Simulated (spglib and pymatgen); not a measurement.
Space group P6₃ (No. 173); a = 9.986 Å, b = 9.986 Å, c = 6.498 Å, α = 90.00°, β = 90.00°, γ = 120.00°

```tsv
atom	site	symmetry	x	y	z
Dy	6c	1	0.3741	0.2145	0.3218
Ga	2b	3..	0.3333	0.6667	0.3964
Ni	2a	3..	0.0000	0.0000	0.4968
Se	6c	1	0.5200	0.0818	0.0553
Se	2b	3..	0.3333	0.6667	0.0261
Se	6c	1	0.1041	0.2348	0.2311
```

All Ga atoms are moved by 0.15 Å along [001], the rest is kept.

Q: What space group results, and how do the sites split?

A: Hexagonal, point group 6 (order 6, from 6), Pearson symbol hP24. Geometry alone; nothing is said of energy. Sites in one of the equivalent settings:

Space group P6₃ (No. 173); a = b = 9.986 Å, c = 6.498 Å, α = β = 90.00°, γ = 120.00°

```tsv
atom	site	symmetry	x	y	z
Dy	6c	1	0.3741	0.2145	0.3218
Ga	2b	3..	0.3333	0.6667	0.4195
Ni	2a	3..	0.0000	0.0000	0.4968
Se	6c	1	0.5200	0.0818	0.0553
Se	2b	3..	0.3333	0.6667	0.0261
Se	6c	1	0.1041	0.2348	0.2311
```

Structure: Materials Project mp-1191327, relaxed with DFT. By spglib and pymatgen, symprec 0.01 Å.
